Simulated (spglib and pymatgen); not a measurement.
Space group Fd-3m, origin choice 1 (No. 227); a = b = c = 11.115 Å, α = β = γ = 90.00°

```json
[
 {"atom": "Tm", "site": "16c", "symmetry": ".-3m", "x": "0.1250", "y": "0.1250", "z": "0.1250"},
 {"atom": "Cd", "site": "8b", "symmetry": "-43m", "x": "0.5000", "y": "0.5000", "z": "0.5000"},
 {"atom": "S", "site": "32e", "symmetry": ".3m", "x": "0.3670", "y": "0.3670", "z": "0.3670"}
]
```

Task: Which reflections appear in the electron diffraction pattern down [011]?

Result: one of each Friedel pair, out to 0.51 1/Å (kinematic intensities, thin crystal, no double diffraction; above 0.5 % of the strongest):

| hkl | g (1/Å) | d (Å) | I (%) |
|---|---|---|---|
| 1 1 -1 | 0.156 | 6.417 | 7.7 |
| 1 -1 1 | 0.156 | 6.417 | 7.7 |
| 0 2 -2 | 0.254 | 3.930 | 8.9 |
| 3 1 -1 | 0.298 | 3.351 | 25 |
| 3 -1 1 | 0.298 | 3.351 | 25 |
| 400 | 0.360 | 2.779 | 73 |
| 4 2 -2 | 0.441 | 2.269 | 4.3 |
| 4 -2 2 | 0.441 | 2.269 | 4.3 |
| 5 1 -1 | 0.467 | 2.139 | 21 |
| 5 -1 1 | 0.467 | 2.139 | 21 |
| 3 3 -3 | 0.467 | 2.139 | 8.3 |
| 3 -3 3 | 0.467 | 2.139 | 8.3 |
| 0 4 -4 | 0.509 | 1.965 | 100 |

Structure: Materials Project mp-4324, relaxed with DFT. Worked out with spglib and pymatgen to 0.01 Å.
